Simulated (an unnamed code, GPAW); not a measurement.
A GPAW input for a self-consistent single point of Na3Ca (P1, 4 atoms in the cell) (DFT LDA (Perdew-Wang 92), plane waves, GPAW PAW datasets LDA (gpaw-data 1.0.1)):

```python
from ase import Atoms
from ase.units import GPa
from gpaw import GPAW, PW

atoms = Atoms(['Na', 'Na', 'Na', 'Ca'],
              cell=[[5.354630, 0.000000, 0.000000],
                    [0.000000, 5.354630, 0.000000],
                    [0.000000, 0.000000, 5.354630]],
              scaled_positions=[[0.004515, 0.497508, 0.499358],
                                [0.499383, 0.004205, 0.504374],
                                [0.496628, 0.496672, -0.005559],
                                [-0.000526, 0.001615, 0.001826]],
              pbc=True)

calc = GPAW(mode=PW(850),
            xc='LDA',
            kpts={'size': (4, 4, 4), 'gamma': True},
            occupations={'name': 'methfessel-paxton', 'width': 0.272, 'order': 0},
            nbands=-8,
            symmetry={'symmorphic': False, 'tolerance': 0.0005},
            maxiter=120,
            txt='-')

atoms.calc = calc

energy = atoms.get_potential_energy()
print('Energy (eV):', round(energy, 6))
forces = atoms.get_forces()
print('Forces (eV/Ang):')
print(forces.round(5))
stress = atoms.get_stress()
print('Stress (GPa, Voigt):', (stress / GPa).round(4))
```

**Question.** Translate this input to the unnamed code.

**Answer.** One input that does it (others would too):

Input for the unnamed code:
```yaml
crystal:
  lattice:
    - [5.354630, 0.000000, 0.000000]
    - [0.000000, 5.354630, 0.000000]
    - [0.000000, 0.000000, 5.354630]
  atoms:
    - { symbol: Na, position: [0.004515, 0.497508, 0.499358] }
    - { symbol: Na, position: [0.499383, 0.004205, 0.504374] }
    - { symbol: Na, position: [0.496628, 0.496672, -0.005559] }
    - { symbol: Ca, position: [-0.000526, 0.001615, 0.001826] }
kpoints:
  mp_grid:
    grid: [4, 4, 4]
hamiltonian:
  xc: lda
  pseudopotentials:
    paw: { folder: ./paw }
    kind: paw
scf:
  occupations:
    method: gaussian
    width: 0.272
output:
  forces: true
  eigenvalues: true
  stress: true
```

Basis, cutoffs, solver keys and any potentials are the target program's own. This input uses DFT, LDA (PW92), plane waves, PAW files made with PBE. LDA parametrisations can differ slightly between programs.

The starting cell comes from a database of computed structures (which also holds hypothetical and non-ambient phases and stackings), without a prior relaxation at this level. Its atoms were displaced at random from the sites of space group no. 221.
